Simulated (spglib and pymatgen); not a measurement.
Simulated powder pattern, Cu Kα1, λ = 1.54056 Å (kinematic, ideal powder, no thermal factors, no anomalous dispersion; the 14 strongest lines at most, above 1 %, up to 2θ = 90°):

| 2θ (°) | I/Imax (%) |
|---|---|
| 13.45 | 8.9 |
| 15.54 | 38 |
| 27.08 | 100 |
| 31.37 | 93 |
| 35.19 | 16 |
| 41.12 | 11 |
| 44.96 | 62 |
| 53.27 | 38 |
| 55.84 | 20 |
| 72.20 | 13 |
| 74.39 | 22 |
| 82.94 | 16 |
| 88.71 | 10 |
| 89.24 | 9.0 |

Task: Pick the candidate that matches the pattern.
A) CsScBr3, P6₃/mmc (No. 194), a = b = 7.9004 Å, c = 6.2413 Å, α = β = 90.00°, γ = 120.00°
B) RbScBr3, P6₃/mmc (No. 194), a = b = 7.7511 Å, c = 6.1398 Å, α = β = 90.00°, γ = 120.00°
C) K3ScBr6, Fm-3m (No. 225), a = b = c = 11.3969 Å, α = β = γ = 90.00°
D) K3I2Br, P-3m1 (No. 164), a = b = 4.8989 Å, c = 12.0428 Å, α = β = 90.00°, γ = 120.00°

Result: C, K3ScBr6, Fm-3m (No. 225), a = b = c = 11.3969 Å, α = β = γ = 90.00°

Other candidates: K3I2Br, DFT-relaxed, Materials Project mp-1223867; CsScBr3, DFT-relaxed, Materials Project mp-1213644; RbScBr3, DFT-relaxed, Materials Project mp-1206561.

Coordinates from mp-1110923 of the Materials Project (computed, not measured). Worked out with spglib and pymatgen to 0.01 Å.
